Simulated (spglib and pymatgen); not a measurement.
```cif
data_Ge3Li3Y3
_chemical_formula_sum 'Li3 Y3 Ge3'
_space_group_name_H-M_alt 'P-62m'
_space_group_IT_number 189
_space_group_name_Hall 'P -6 -2'
_cell_length_a 7.08506
_cell_length_b 7.08506
_cell_length_c 4.23014
_cell_angle_alpha 90.000
_cell_angle_beta 90.000
_cell_angle_gamma 120.000
loop_
_atom_site_label
_atom_site_type_symbol
_atom_site_symmetry_multiplicity
_atom_site_Wyckoff_symbol
_atom_site_fract_x
_atom_site_fract_y
_atom_site_fract_z
_atom_site_occupancy
Li1 Li 3 g 0.76695 0.76695 0.50000 1
Y1 Y 3 f 0.00000 0.57818 0.00000 1
Ge1 Ge 2 d 0.33333 0.66667 0.50000 1
Ge2 Ge 1 a 0.00000 0.00000 0.00000 1
```

**Question.** What layers does a cut along (100) meet, and what is the surface unit cell?

**Answer.** Surface mesh 4.230 Å × 7.085 Å, angle 90.0°, area 29.97 Å². The stacking repeats (up to a lateral shift) every 6.136 Å. Layers (atoms within 0.1 Å grouped), per mesh:

| layer | height (Å) | atoms | gap to next (Å) |
|---|---|---|---|
| 1 | 0.00 | Ge Li Y | 1.43 |
| 2 | 1.43 | Li | 0.62 |
| 3 | 2.05 | Ge | 0.54 |
| 4 | 2.59 | Y | 0.96 |
| 5 | 3.55 | Y | 0.54 |
| 6 | 4.09 | Ge | 0.62 |
| 7 | 4.71 | Li | 1.43 |

Structure: Materials Project mp-14209, relaxed with DFT. By spglib and pymatgen, symprec 0.01 Å.
